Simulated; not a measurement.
This concerns the energy of one form of FeBiO3 over another. The value is E(A) − E(B), in meV per atom.

A: FeBiO3 (P4mm), 10 atoms in the cell; this is a structure built by hand that this text hasn't matched to a measured one; spin state with PBE: moments up on 1 and down on 1 atoms, net moment 0.0 μB a cell, k-point mesh 10×10×10 on the run's own vectors.
```xyz
10
Lattice="5.2847 0.0000 0.0000 0.0000 5.2847 0.0000 -2.6423 -2.6423 4.8714" Properties=species:S:1:pos:R:3 pbc="T T T"
Fe     0.0000     0.0000     2.4927
Bi     0.0000     2.6423    -0.2976
O      0.0000     0.0000     0.6515
O     -1.3212     1.3212     3.1899
O     -1.3212    -1.3212     3.1899
Fe     2.6423     2.6423     2.4927
Bi     2.6423     0.0000    -0.2976
O      2.6423     2.6423     0.6515
O      1.3212    -1.3212     3.1899
O      1.3212     1.3212     3.1899
```
Directions of the spins with PBE, in the order of the atoms (0 for none): + 0 0 0 0 - 0 0 0 0.

B: FeBiO3 (R3c), 10 atoms in the cell; spin state with PBE: moments up on 1 and down on 1 atoms, net moment 0.0 μB a cell, k-point mesh 8×8×8 on the run's own vectors.
```
BiFeO3
1.0
   -2.81006     4.86717     0.00000
   -5.62013     0.00000     0.00000
   -2.81006     1.62239     4.67704
Fe Bi O
2 2 6
Direct
  0.22273   0.22273   0.33180
  0.72273   0.72273   0.83180
  0.49996   0.49996   0.50013
  0.99995   0.99995   0.00014
  0.88697   0.03178   0.64576
  0.03178   0.43549   0.64576
  0.43549   0.88697   0.64576
  0.38697   0.93549   0.14576
  0.53178   0.38697   0.14576
  0.93549   0.53178   0.14576
```
Directions of the spins with PBE, in the order of the atoms (0 for none): + - 0 0 0 0 0 0 0 0.

Computed with an electronic-structure code (plane waves, PAW), the program's default PAW set, cutoff 420 eV. The structures are at rest with PBE; other levels are single points on them. Neutral cells; Fermi-Dirac smearing of at most 0.05 eV in the solids, energies taken to zero width. The lattices are those relaxed with PBE, so at other levels the solids can be strained, which adds to the spread. The PAW files were made for PBE and serve at the other functionals too. Space groups of crystals are read within 0.01 Å. Nuclei at rest; no vibrational terms. The structures are the rest points that the relaxations reached, not proven lowest. Spin-orbit coupling is left out. No Hubbard U is applied. No search over spin orders was made beyond those shown. The spin orders are those of the cells' starts and needn't be alike or lowest, so part of the difference is magnetic.

Task: What is the computed value (LDA)?

Result: 20 meV/atom for A less B, so FeBiO3 (R3c) (B) lies lower.

Task: List the value at the remaining levels and say how far they part.

Result: 
| Level | value (meV/atom) | less LDA |
|---|---|---|
| PBEsol | 14 | -6 |

The levels shown span 6 meV/atom, from PBEsol (14) to LDA (20).

The program is an electronic-structure code.
